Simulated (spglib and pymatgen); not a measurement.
**YNiC2 in Amm2**

Space group Amm2 (No. 38); a = 3.6105 Å, b = 4.4856 Å, c = 5.9825 Å, α = β = γ = 90.00°

```
atom  site  symmetry       x       y       z
----  ----  --------  ------  ------  ------
Y       2a       mm2  0.0000  0.0000  0.0031
Ni      2b       mm2  0.5000  0.5000  0.1134
C       4e       m..  0.5000  0.1526  0.3032
```

**Question.** How many optical modes are there at Γ, of which symmetry, and which show in IR and Raman spectra?

**Answer.** Point group mm2, 4 atoms in the primitive cell, 12 modes. Γ = 4A1 + A2 + 3B1 + 4B2. Acoustic: A1 + B1 + B2. IR active: 3A1 + 2B1 + 3B2. Raman active: 3A1 + A2 + 2B1 + 3B2. Silent: none. (Labels as in phonopy's character tables, standard setting.)

The structure is the DFT-relaxed one (GGA, GGA+U or r2SCAN) of Materials Project entry mp-1066566. Worked out with spglib and pymatgen to 0.01 Å.
